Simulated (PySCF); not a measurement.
Delta-SCF ions had no search for a lower state. Excitations are Tamm–Dancoff values on a coarser integration grid. The basis has no diffuse functions, so Rydberg states are missing or too high.

# H7AlSi2, SMILES `[SiH3][AlH][SiH3]` (charge 0, multiplicity 1)

The numbers are results of PBE-D3(BJ)/def2-TZVP (PySCF 2.14.0), not measurements.

```json
{
  "HOMO": "-6.30 eV",
  "dipole_moment": "0.25 D",
  "HOMO–LUMO gap": "3.14 eV",
  "LUMO": "-3.16 eV",
  "S1 excitation (TDA)": "3.36 eV",
  "S1 oscillator strength": "0.000",
  "T1 excitation (TDA)": "2.79 eV",
  "S1–T1 gap (TDA)": "0.56 eV",
  "vertical ionisation energy (Delta-SCF)": "8.90 eV",
  "total_energy": "-825.1671 Ha",
  "cost": "around 120 core-seconds (rough)"
}
```

Bond lengths (Å): Si1–Al2 2.465, Si1–H4 1.499, Si1–H5 1.502, Si1–H6 1.502, Al2–Si3 2.464, Al2–H7 1.602, Si3–H8 1.499, Si3–H9 1.501, Si3–H10 1.503. Bond angles (°): Al2–Si1–H4 113.2, Al2–Si1–H5 110.9, Al2–Si1–H6 110.7, H4–Si1–H5 107.5, H4–Si1–H6 107.4, H5–Si1–H6 106.8, Si1–Al2–Si3 120.6, Si1–Al2–H7 118.5, Si3–Al2–H7 120.9, Al2–Si3–H8 114.5, Al2–Si3–H9 110.9, Al2–Si3–H10 109.4, H8–Si3–H9 107.7, H8–Si3–H10 107.4, H9–Si3–H10 106.6.
